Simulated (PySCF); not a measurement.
Gas-phase reaction: 2 SnO + 4 HO2 = 2 Sn(OH)2 + 3 O2

Method: PySCF energies plus ideal-gas RRHO corrections (1 bar). † marks an energy on the PBE0/def2-TZVP geometry and frequencies. CCSD(T) freezes the core. Open shells (unrestricted): HO2 (multiplicity 2), O2 (multiplicity 3); the rest are closed-shell singlets. B3LYP is the form with VWN-RPA correlation. Sn: scalar-relativistic def2 core potential, no spin-orbit coupling. Sn(OH)2: computed as isolated molecules; such fragments, hydroxides, amides, oligomers or adducts are transient or little studied in the gas. CCSD(T) isn't extrapolated to the basis-set limit; its ΔH°(298 K) is -848.9 kJ in def2-SVP and -860.4 kJ in def2-TZVPP. The harmonic model lacks anharmonicity and excited electronic states, which grow with temperature; levels with a mode under 35 cm⁻¹ are left out. Internal rotation in Sn(OH)2 is treated as a harmonic vibration of one conformer, which makes the entropy rough. Warning, large T1 diagnostic: SnO (CCSD(T)/def2-SVP†).

ΔH° and ΔS° at 298 K: B3LYP/def2-TZVP† -851 kJ, -174 J/K; BLYP/def2-TZVP† -794 kJ, -174 J/K; CCSD(T)/def2-SVP† -849 kJ, -174 J/K.

Problem. With the heat capacities included, give log10 K (1 bar) at 800, 1200, 1400, 1600, 2000 K from B3LYP/def2-TZVP†, BLYP/def2-TZVP†, CCSD(T)/def2-SVP†.

Solution. 
```tsv
T (K)	B3LYP/def2-TZVP†	BLYP/def2-TZVP†	CCSD(T)/def2-SVP†
800	47.1	43.4	47.0
1200	29.0	26.5	28.9
1400	23.9	21.8	23.8
1600	20.1	18.2	20.0
2000	14.8	13.3	14.7
```
